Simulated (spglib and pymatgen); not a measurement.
**La₄Al₅Br₂ in Cmmm**

Space group Cmmm (No. 65); a = 16.256 Å, b = 17.310 Å, c = 4.359 Å, α = β = γ = 90.00°

| atom | site | symmetry | x | y | z |
|---|---|---|---|---|---|
| La | 4g | 2mm | 0.2650 | 0.0000 | 0.0000 |
| La | 8q | ..m | 0.1417 | 0.1819 | 0.5000 |
| La | 4i | m2m | 0.0000 | 0.3644 | 0.0000 |
| Al | 4h | 2mm | 0.0793 | 0.5000 | 0.5000 |
| Al | 8q | ..m | 0.3478 | 0.1320 | 0.5000 |
| Al | 8p | ..m | 0.2865 | 0.1846 | 0.0000 |
| Br | 4h | 2mm | 0.3776 | 0.5000 | 0.5000 |
| Br | 4i | m2m | 0.0000 | 0.1726 | 0.0000 |

Question: Expand the sites to the full conventional cell.

Answer: 44 atoms, in fractional coordinates:

```
atom       x       y       z
----  ------  ------  ------
La    0.2350  0.5000  0.0000
La    0.2650  0.0000  0.0000
La    0.7350  0.0000  0.0000
La    0.7650  0.5000  0.0000
La    0.1417  0.1819  0.5000
La    0.1417  0.8181  0.5000
La    0.3583  0.3181  0.5000
La    0.3583  0.6819  0.5000
La    0.6417  0.3181  0.5000
La    0.6417  0.6819  0.5000
La    0.8583  0.1819  0.5000
La    0.8583  0.8181  0.5000
La    0.0000  0.3644  0.0000
La    0.0000  0.6356  0.0000
La    0.5000  0.1356  0.0000
La    0.5000  0.8644  0.0000
Al    0.0793  0.5000  0.5000
Al    0.4207  0.0000  0.5000
Al    0.5793  0.0000  0.5000
Al    0.9207  0.5000  0.5000
Al    0.1522  0.3680  0.5000
Al    0.1522  0.6320  0.5000
Al    0.3478  0.1320  0.5000
Al    0.3478  0.8680  0.5000
Al    0.6522  0.1320  0.5000
Al    0.6522  0.8680  0.5000
Al    0.8478  0.3680  0.5000
Al    0.8478  0.6320  0.5000
Al    0.2135  0.3154  0.0000
Al    0.2135  0.6846  0.0000
Al    0.2865  0.1846  0.0000
Al    0.2865  0.8154  0.0000
Al    0.7135  0.1846  0.0000
Al    0.7135  0.8154  0.0000
Al    0.7865  0.3154  0.0000
Al    0.7865  0.6846  0.0000
Br    0.1224  0.0000  0.5000
Br    0.3776  0.5000  0.5000
Br    0.6224  0.5000  0.5000
Br    0.8776  0.0000  0.5000
Br    0.0000  0.1726  0.0000
Br    0.0000  0.8274  0.0000
Br    0.5000  0.3274  0.0000
Br    0.5000  0.6726  0.0000
```

Structure: Materials Project mp-569398, relaxed with DFT. Analysis: spglib and pymatgen, 0.01 Å.
